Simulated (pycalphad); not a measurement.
An equivalent pycalphad script:

```python
from pycalphad import Database, equilibrium, calculate, variables as v
import numpy as np
db = Database('COST507.tdb')
comps = ['ZN', 'CR', 'VA']
phases = ['BCC_A2', 'CRZN13', 'CRZN17', 'HCP_ZN', 'LIQUID']
eq = equilibrium(db, comps, phases, {v.X('CR'): 0.0235, v.T: np.arange(1450, 349, -40), v.P: 101325, v.N: 1}, output=['HM', 'SM'])
```

CALPHAD calculation (pycalphad, COST 507 light-alloy database (1999)), 1 atm. No gas phase is included, though pure Zn would boil below 1177 °C. These are 1990s assessments: newer ones move some temperatures and phases. Amounts are mole fractions of atoms. Kinetics are ignored, which matters at the lower temperatures.

Results at three of the temperatures:

```
T = 1450.00 K, P = 101325 Pa, N = 1 mol of atoms
G = -100370 J/mol, H = 42753 J/mol, S = 98.71 J/(mol K)  (SER reference)
chemical potentials (J/mol): Zn -100779, Cr -83375
phase             fraction      x(Zn)      x(Cr)
LIQUID              1.0000     0.9765     0.0235
```

```
T = 610.00 K, P = 101325 Pa, N = 1 mol of atoms
G = -28679 J/mol, H = 8099 J/mol, S = 60.29 J/(mol K)  (SER reference)
chemical potentials (J/mol): Zn -28668, Cr -29166
phase             fraction      x(Zn)      x(Cr)
HCP_ZN              0.5770     1.0000   2.75e-06
CRZN17              0.4230     0.9444     0.0556
```

```
T = 570.00 K, P = 101325 Pa, N = 1 mol of atoms
G = -26306 J/mol, H = 6966 J/mol, S = 58.37 J/(mol K)  (SER reference)
chemical potentials (J/mol): Zn -26276, Cr -27534
phase             fraction      x(Zn)      x(Cr)
HCP_ZN              0.5770     1.0000    2.2e-06
CRZN17              0.4230     0.9444     0.0556
```

Changes of the phase set, refined by bisection:

```json
[
 {"T (°C)": "743.7", "phases above": "LIQUID", "phases below": "BCC_A2 + LIQUID"},
 {"T (°C)": "488.3", "phases above": "BCC_A2 + LIQUID", "phases below": "CRZN13 + LIQUID"},
 {"T (°C)": "463.4", "phases above": "CRZN13 + LIQUID", "phases below": "CRZN17 + LIQUID"},
 {"T (°C)": "419.4", "phases above": "CRZN17 + LIQUID", "phases below": "CRZN17 + HCP_ZN"}
]
```

Database names, with the compositions (at.%) that they take in these runs: CRZN17: Zn 94 Cr 6. BCC_A2 is bcc; HCP_ZN is hcp (Zn).
